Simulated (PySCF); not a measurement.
Gas-phase reaction: 2 BH2 + 4 NH ⇌ 2 H2BNH2 + N2

Method: PySCF energies (xtb for GFN2) plus ideal-gas RRHO corrections (1 bar). † marks an energy on the PBE0/def2-TZVP geometry and frequencies; other levels use their own. MP2 and CCSD(T) freeze the core. 6-31G* has spherical d functions here. Open shells (unrestricted): BH2 (multiplicity 2), NH (multiplicity 3); the rest are closed-shell singlets. GFN2 has no spin-polarisation term. B3LYP is the form with VWN-RPA correlation. H2BNH2: computed as isolated molecules; such fragments, hydroxides, amides, oligomers or adducts are transient or little studied in the gas. MP2 isn't extrapolated to the basis-set limit. CCSD(T) isn't extrapolated to the basis-set limit.

| level | ΔH°(298 K), kJ |
|---|---|
| B3LYP/6-31G* | -2163 |
| B3LYP/def2-TZVP† | -2182 |
| CCSD(T)/def2-SVP† | [?] |
| CCSD(T)/def2-TZVPP† | -2177 |
| GFN2-xTB | [?] |
| HF/6-31G* | [?] |
| MP2/def2-TZVPP† | -2296 |
| PBE/def2-TZVP† | [?] |
| PBE0/def2-TZVP | -2186 |

What belongs in the gaps?


- CCSD(T)/def2-SVP†, ΔH°(298 K), kJ: -2156
- GFN2-xTB, ΔH°(298 K), kJ: -2874
- HF/6-31G*, ΔH°(298 K), kJ: -1444
- PBE/def2-TZVP†, ΔH°(298 K), kJ: -2274
